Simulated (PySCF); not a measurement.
Gas-phase reaction: 3 BHF2 + HOCl ⇌ 2 BH2F + BOCl + 4 F

Energies from PySCF, thermal terms from the rigid-rotor harmonic-oscillator model, ideal gas at 1 bar. † marks an energy on the PBE0/def2-TZVP geometry and frequencies; other levels use their own. 6-31G* has spherical d functions here. Open shells (unrestricted): F (multiplicity 2, electronic degeneracy 6); the rest are closed-shell singlets. Spin-orbit splitting is ignored; it lowers the true energy and changes the entropy of F. BH2F: computed as isolated molecules; such fragments, hydroxides, amides, oligomers or adducts are transient or little studied in the gas. The harmonic model lacks anharmonicity and excited electronic states, which grow with temperature; levels with a mode under 35 cm⁻¹ are left out.

| level | ΔE electronic, kJ | ΔH°(298 K), kJ | ΔS°(298 K), J/K | ΔG°(600 K), kJ |
|---|---|---|---|---|
| HF/6-31G* | 1088 | 1062 | 355 | 845 |
| PBE/def2-SVP | 1715 | 1693 | 353 | 1478 |
| PBE0/def2-SVP† | 1608 | 1585 | 354 | 1369 |
| LDA/def2-TZVP† | 1998 | 1975 | 354 | 1759 |
| ωB97X-V/def2-TZVP† | 1618 | 1594 | 354 | 1378 |
ΔH° is lowest at HF/6-31G* and highest at LDA/def2-TZVP†. No reference value is set beside these.
